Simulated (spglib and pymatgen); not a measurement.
# AlPO₄ in P6₃mc

Space group P6₃mc (No. 186); a = b = 5.2860 Å, c = 8.6294 Å, α = β = 90.00°, γ = 120.00°

```csv
atom,site,symmetry,x,y,z
Al,2b,3m.,0.3333,0.6667,0.0619
P,2b,3m.,0.3333,0.6667,0.4370
O,6c,.m.,0.0215,0.5107,0.4954
O,2b,3m.,0.3333,0.6667,0.2616
```

The cell is strained by +3 % along [100]; perpendicular directions and fractional coordinates are kept.

Task: Give the symmetry of the changed crystal and its independent sites.

Result: Orthorhombic, point group mm2 (order 4, from 12), Pearson symbol oS24. Sites in one of the equivalent settings:

Space group Cmc2₁ (No. 36); a = 5.4446 Å, b = 9.1557 Å, c = 8.6294 Å, α = β = γ = 90.00°

```tsv
atom	site	symmetry	x	y	z
Al	4a	m..	0.0000	0.3333	0.4381
P	4a	m..	0.0000	0.3333	0.0630
O	8b	1	0.2339	0.2554	0.0046
O	4a	m..	0.0000	0.4893	0.0046
O	4a	m..	0.0000	0.3333	0.2384
```

Structure: Materials Project mp-545974, relaxed with DFT. By spglib and pymatgen, symprec 0.01 Å.
